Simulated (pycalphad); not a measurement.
Computed with pycalphad from the COST 507 light-alloy database (1999), at 1 atm. The database dates from 1999; later assessments differ in places, in temperatures and in the compounds included. Phase fractions are per mole of atoms. Kinetics are ignored, which matters at the lower temperatures.

### Question
Give the equilibrium state of Ta-14Al (wt.%) at 327 °C.

### Answer
AL3TA2_L, fraction 0.619, with 18.3 Al wt.%; SIGMA, fraction 0.381, with 8.9 Al wt.%.

### Question
Give the equilibrium state of Ta-14Al (wt.%) at 1527 °C.

### Answer
AL3TA2_H, fraction 0.556, with 18.3 Al wt.%; SIGMA, fraction 0.444, with 9.9 Al wt.%.

Database names, with the compositions (at.%) that they take in these runs: SIGMA: Ta 57-62 Al 38-43; AL3TA2_H: Al 60 Ta 40; AL3TA2_L: Al 60 Ta 40.
